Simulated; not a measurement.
Species: isopropyl alcohol, C3H8O (charge 0, singlet). SMILES: CC(C)O
Structure (B3LYP-D3(BJ)/def2-TZVP minimum search):
```
C
H 1 1.0990
O 1 1.4321 2 109.08
H 3 0.9632 1 108.59 2 64.90
C 1 1.5170 2 108.77 3 -115.69
H 5 1.0902 1 110.41 2 60.35
H 5 1.0911 6 108.64 1 121.46
H 5 1.0918 6 108.33 7 117.84
C 1 1.5228 2 108.86 3 121.37
H 9 1.0919 1 110.24 2 180.00
H 9 1.0921 10 108.60 1 121.71
H 9 1.0933 10 108.30 11 116.63
```
Charge 0, spin multiplicity 1.

Computed values are from the program. Valence correlation only, unless marked. UHF or UKS for open shells. No spin-orbit coupling. No relativistic terms. Basis-set limits of correlation are two-point, X^-3; Hartree-Fock from the larger set. The bracket is a focal-point correction in the basis named.

Task: What is the total energy at RI-MP2/CBS(cc-pVTZ,cc-pVQZ)+[CCSD(T)-MP2]/cc-pVTZ?

Result: -194.1456 Eh.

Task: What is the T1 diagnostic at CCSD/cc-pVTZ?

Result: 0.009.

Task: What is the dipole moment at CCSD(T)/aug-cc-pVDZ?

Result: 1.63 D.

Task: What is the atomisation energy De at RI-MP2/CBS(cc-pVTZ,cc-pVQZ)+[CCSD(T)-MP2]/cc-pVTZ?

Result: 1109.1 kcal/mol.
